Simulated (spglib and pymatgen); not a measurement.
## LaCo$_{2}$AsN in Cmcm

```cif
data_As4Co8La4N4
_chemical_formula_sum 'La4 Co8 As4 N4'
_space_group_name_H-M_alt 'Cmcm'
_space_group_IT_number 63
_space_group_name_Hall '-C 2c 2'
_cell_length_a 3.77029
_cell_length_b 11.06263
_cell_length_c 6.95750
_cell_angle_alpha 90.000
_cell_angle_beta 90.000
_cell_angle_gamma 90.000
loop_
_atom_site_label
_atom_site_type_symbol
_atom_site_symmetry_multiplicity
_atom_site_Wyckoff_symbol
_atom_site_fract_x
_atom_site_fract_y
_atom_site_fract_z
_atom_site_occupancy
La1 La 4 c 0.00000 0.54330 0.25000 1
Co1 Co 8 f 0.00000 0.16368 0.55267 1
As1 As 4 c 0.00000 0.26984 0.25000 1
N1 N 4 a 0.00000 0.00000 0.00000 1
```

Task: Describe the stacking of atomic layers parallel to (001) and the surface mesh of an ideal cut.

Result: Surface mesh 3.770 Å × 5.844 Å, angle 108.8°, area 20.85 Å². The stacking repeats (up to a lateral shift) every 6.957 Å. Layers (atoms within 0.1 Å grouped), per mesh:

```csv
layer,height (Å),atoms,gap to next (Å)
1,0.00,Co,0.37
2,0.37,N,0.37
3,0.73,Co,1.37
4,2.11,As La,1.37
5,3.48,Co,0.37
6,3.85,N,0.37
7,4.21,Co,1.37
8,5.58,As La,1.37
```

The structure is the DFT-relaxed one (GGA, GGA+U or r2SCAN) of Materials Project entry mp-1078291. By spglib and pymatgen, symprec 0.01 Å.
